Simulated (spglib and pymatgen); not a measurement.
```
CELL_PARAMETERS angstrom
     -2.15930     4.37678     8.23939
      2.15930    -4.37678     8.23939
      2.15930     4.37678    -8.23939
ATOMIC_POSITIONS crystal
  Er 0.70043 0.20043 0.50000
  Er 0.29957 0.79957 0.50000
  Er 0.26312 0.00000 0.26312
  Er 0.73688 0.00000 0.73688
  Ge 0.05123 0.20109 0.85014
  Ge 0.94877 0.79891 0.14986
  Ge 0.35095 0.20109 0.14986
  Ge 0.64905 0.79891 0.85014
  Ge 0.57379 0.57379 0.00000
  Ge 0.42621 0.42621 0.00000
  Ge 0.92694 0.42694 0.50000
  Ge 0.07306 0.57306 0.50000
  Pt 0.60304 0.35265 0.25039
  Pt 0.39696 0.64735 0.74961
  Pt 0.10226 0.35265 0.74961
  Pt 0.89774 0.64735 0.25039
```

Question: Compute the reciprocal basis b1, b2, b3 (a_i·b_j = 2π δ_ij).

Answer: rows in 1/Å:
```
0.0000  0.7178  0.3813
1.4549  0.0000  0.3813
1.4549  0.7178  0.0000
```

Zone volume 0.7964 Å⁻³.

Question: Reduce the Γ-centred 6×6×6 Monkhorst–Pack mesh by symmetry and time reversal: how many points are left?

Answer: 46 of 216.

Coordinates from mp-17760 of the Materials Project (computed, not measured). Analysis: spglib and pymatgen, 0.01 Å.
